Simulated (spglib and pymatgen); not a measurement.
# TbH2Br in R-3m

Space group R-3m, hexagonal axes (No. 166); a = 3.7713 Å, b = 3.7713 Å, c = 31.3681 Å, α = 90.00°, β = 90.00°, γ = 120.00°

```
atom  site  symmetry       x       y       z
----  ----  --------  ------  ------  ------
Tb      6c        3m  0.0000  0.0000  0.1153
H       6c        3m  0.0000  0.0000  0.1862
H       6c        3m  0.0000  0.0000  0.4548
Br      6c        3m  0.0000  0.0000  0.2799
```

All H atoms are moved by 0.15 Å along [110], the rest is kept.

What space group results, and how do the sites split?

Monoclinic, point group 2 (order 2, from 12), Pearson symbol mS16. (No energy is implied.) Sites in one of the equivalent settings:

Space group C2 (No. 5); a = 6.532 Å, b = 3.771 Å, c = 10.680 Å, α = 90.00°, β = 101.76°, γ = 90.00°

| atom | site | symmetry | x | y | z |
|---|---|---|---|---|---|
| Tb | 4c | 1 | 0.1153 | 0.0000 | 0.3460 |
| H | 4c | 1 | 0.1862 | 0.0398 | 0.5587 |
| H | 4c | 1 | 0.4548 | 0.0398 | 0.3643 |
| Br | 4c | 1 | 0.2201 | 0.5000 | 0.1604 |

The structure is the DFT-relaxed one (GGA, GGA+U or r2SCAN) of Materials Project entry mp-642807. Worked out with spglib and pymatgen to 0.01 Å.
